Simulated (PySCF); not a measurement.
Gas-phase reaction: GeHCl₃ + Cl ⇌ GeCl₃ + HCl

Method: PySCF energies plus ideal-gas RRHO corrections (1 bar). † marks an energy on the PBE0/def2-TZVP geometry and frequencies. MP2 and CCSD(T) freeze the core. Open shells (unrestricted): Cl (multiplicity 2, electronic degeneracy 6), GeCl₃ (multiplicity 2); the rest are closed-shell singlets. Spin-orbit splitting is ignored; it lowers the true energy and changes the entropy of Cl. B3LYP is the form with VWN-RPA correlation. Ge: all electrons, no relativistic terms. GeCl₃: computed as isolated molecules; such fragments, hydroxides, amides, oligomers or adducts are transient or little studied in the gas. MP2 isn't extrapolated to the basis-set limit; its ΔH°(298 K) is -68.1 kJ in def2-SVP and -89.5 kJ in def2-TZVPP. CCSD(T) isn't extrapolated to the basis-set limit. The harmonic model lacks anharmonicity and excited electronic states, which grow with temperature; levels with a mode under 35 cm⁻¹ are left out.

ΔH° and ΔS° at 298 K: B3LYP/def2-TZVP† -103 kJ, 25 J/K; CCSD(T)/def2-SVP† -64 kJ, 25 J/K; MP2/def2-SVP† -68 kJ, 25 J/K; PBE0/def2-QZVP† -106 kJ, 25 J/K; ωB97M-V/def2-TZVP† -98 kJ, 25 J/K.

Q: With the heat capacities included, give log10 K (1 bar) at 800, 1400, 1600, 1800, 2500 K from B3LYP/def2-TZVP†, CCSD(T)/def2-SVP†, MP2/def2-SVP†, PBE0/def2-QZVP†, ωB97M-V/def2-TZVP†.

A: 
| T (K) | B3LYP/def2-TZVP† | CCSD(T)/def2-SVP† | MP2/def2-SVP† | PBE0/def2-QZVP† | ωB97M-V/def2-TZVP† |
|---|---|---|---|---|---|
| 800 | 8.0 | 5.5 | 5.7 | 8.2 | 7.7 |
| 1400 | 5.0 | 3.5 | 3.7 | 5.1 | 4.8 |
| 1600 | 4.5 | 3.2 | 3.3 | 4.6 | 4.3 |
| 1800 | 4.1 | 2.9 | 3.1 | 4.2 | 3.9 |
| 2500 | 3.1 | 2.3 | 2.4 | 3.2 | 3.0 |
